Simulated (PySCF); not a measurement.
Gas-phase reaction: C₃H₆ (propylene) + 3 C₂H₂ (acetylene) ⇌ 3 C₃H₄ (allene)

Energies from PySCF (xtb for GFN2), thermal terms from the rigid-rotor harmonic-oscillator model, ideal gas at 1 bar. 'Table' is the NASA 1993 thermochemical table (part measured, part estimated). † marks an energy on the PBE0/def2-TZVP geometry and frequencies; other levels use their own. All species are closed-shell singlets.

Levels: a) GFN2-xTB; b) ωB97X-V/def2-TZVP†; c) r2SCAN/def2-TZVP†; d) HF/def2-TZVP†; e) PBE/def2-SVP.

Order the levels by the distance of their ΔH°(298 K) from the table for this reaction, closest first.

d (+2 kJ), a (-30 kJ), b (-48 kJ), c (-83 kJ), e (-113 kJ)

The table gives -132 kJ. The order holds for this reaction alone, and for the 1993 entries, some of which have been revised since.
